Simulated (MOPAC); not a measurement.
Job for MOPAC: PM6 on SiF-, 2S+1 = 3, a spin state set in the input, which need not be the lowest, a point of a bond scan (R = 1.624 Å). Charge -1.

```
PM6 1SCF PRECISE CHARGE=-1 UHF MS=1 THREADS=1
FSi

F      0.00000000 1     0.00000000 1     0.00000000 1
Si     0.00000000 1     0.00000000 1     1.62432400 1
```

Program output:

```
*******************************************************************************
 **                                                                           **
 **                              MOPAC v23.2.5                                **
 **                                                                           **
 *******************************************************************************
 ** MOPAC's Digital Object Identifier: https://doi.org/10.5281/zenodo.6511958 **
 **                                                                           **
 ** Please cite the open-source release paper for use of this MOPAC version:  **
 ** J. E. Moussa and J. J. P. Stewart (2026)                                  **
 ** MOPAC: An open-source semiempirical molecular orbital program             **
 ** J. Open Source Softw., 11(119), 8025, https://doi.org/10.21105/joss.08025 **
 *******************************************************************************

                              PM6 CALCULATION RESULTS

 *******************************************************************************
 *  PM6        - The PM6 Hamiltonian to be used
 *  UHF        - UNRESTRICTED HARTREE-FOCK CALCULATION
 *
 *
 *
 *                 CHARGE ON SYSTEM = -1
 *
 *
 *
 *  MS=        - IN MECI, MAGNETIC COMPONENT OF SPIN =  1.0
 *  PRECISE    - TIGHTER CRITERIA TO BE USED
 *  1SCF       - DO 1 SCF AND THEN STOP
 *  THREADS=1  - MULTI-THREADING NOT USED
 *  T=         - A TIME OF 172800.0 SECONDS REQUESTED
 *  DUMP=N     - RESTART FILE WRITTEN EVERY 7200.0 SECONDS REQUESTED
 *******************************************************************************
PM6 1SCF PRECISE CHARGE=-1 UHF MS=1 THREADS=1
 FSi

   ATOM   CHEMICAL          X               Y               Z
  NUMBER   SYMBOL      (ANGSTROMS)     (ANGSTROMS)     (ANGSTROMS)

     1       F          0.00000000  *   0.00000000  *   0.00000000  *
     2      Si          0.00000000  *   0.00000000  *   1.62432400  *



          CARTESIAN COORDINATES

    NO.       ATOM           X           Y           Z

     1         F          0.0000      0.0000      0.0000
     2        Si          0.0000      0.0000      1.6243

 General Reference for PM6:
 "Optimization of Parameters for Semiempirical Methods V: Modification of NDDO Approximations
 and Application to 70 Elements", J. J. P. Stewart, J. Mol. Mod., 13, 1173-1213 (2007)
 URL: https://link.springer.com/article/10.1007/s00894-007-0233-4

           Empirical Formula: F Si  =     2 atoms



      MOLECULAR POINT GROUP   :   C*v


          UHF CALCULATION, NO. OF ALPHA ELECTRONS =    7
                           NO. OF BETA  ELECTRONS =    5

 -------------------------------------------------------------------------------
 PM6 1SCF PRECISE CHARGE=-1 UHF MS=1 THREADS=1
 FSi



     1SCF WAS SPECIFIED, SO BFGS WAS NOT USED
     SCF FIELD WAS ACHIEVED


                              PM6 CALCULATION
                                                       MOPAC v23.2.5 Linux




          FINAL HEAT OF FORMATION =        -43.66856 KCAL/MOL =    -182.70926 KJ/MOL


          COSMO AREA              =         81.75 SQUARE ANGSTROMS
          COSMO VOLUME            =         68.23 CUBIC ANGSTROMS

          IONIZATION POTENTIAL    =          1.759313 EV
          ALPHA SOMO LUMO (EV)    =         -1.759  3.972
          BETA  SOMO LUMO (EV)    =         -5.212  3.747
          NO. OF ALPHA ELECTRONS  =          7
          NO. OF BETA  ELECTRONS  =          5
          MOLECULAR WEIGHT        =         47.0839         POINT GROUP:  C*v

          MOLECULAR DIMENSIONS (Angstroms)

            Atom       Atom       Distance
           Si     2    F     1     1.62432
           Si     2    F     1     0.00000
            F     1   Si     2     0.00000


          SCF CALCULATIONS        =          1





   ATOM   CHEMICAL          X               Y               Z
  NUMBER   SYMBOL      (ANGSTROMS)     (ANGSTROMS)     (ANGSTROMS)

     1       F          0.00000000  *   0.00000000  *   0.00000000  *
     2      Si          0.00000000  *   0.00000000  *   1.62432400  *

                             CARTESIAN COORDINATES

   1    F        0.000000000     0.000000000     0.000000000
   2   Si        0.000000000     0.000000000     1.624324000


           Empirical Formula: F Si  =     2 atoms



      MOLECULAR POINT GROUP   :   C*v


          ALPHA EIGENVALUES
 -34.14360 -12.02270  -9.90844  -9.90844  -6.93108  -1.75931  -1.75931   3.97218
   7.41628   7.41628   8.15909   8.15909   9.81737


           BETA EIGENVALUES
 -33.97493 -11.24470  -9.88463  -9.88463  -5.21175   3.74714   3.74714   4.41981
   8.08133   8.08133   8.47257   8.47257  10.07558


              NET ATOMIC CHARGES AND DIPOLE CONTRIBUTIONS

  ATOM NO.   TYPE          CHARGE      No. of ELECS.   s-Pop       p-Pop       d-Pop
    1          F          -0.448418        7.4484     1.93016     5.51826
    2         Si          -0.551582        4.5516     1.95026     2.26534     0.33599
 DIPOLE           X         Y         Z       TOTAL
 POINT-CHG.     0.000     0.000     0.350     0.350
 HYBRID         0.000    -0.000    -1.573     1.573
 SUM            0.000    -0.000    -1.223     1.223


          ATOMIC ORBITAL ELECTRON POPULATIONS

     Atom    s        px        py        pz      x^2-y^2     xz        z^2       yz        xy
    1  F   1.93016   1.90216   1.90216   1.71395
    2 Si   1.95026   1.00948   1.00948   0.24638   0.00000   0.08836   0.15926   0.08836   0.00000


                    (SZ)    =    1.000000
                    (S**2)  =    2.002282


          ATOMIC ORBITAL SPIN POPULATIONS

    Atom   Total    s     px     py     pz   x^2-y^2  xz     z^2    yz     xy
         Atomic
    1  F  0.0588  0.001  0.032  0.032 -0.005
    2 Si  1.9412  0.012  0.929  0.929 -0.012 -0.000  0.040  0.004  0.040  0.000

 **********************
 *                    *
 * JOB ENDED NORMALLY *
 *                    *
 **********************




 == MOPAC DONE ==
```

The run finished.

Cost: very roughly 0.020 core-seconds.
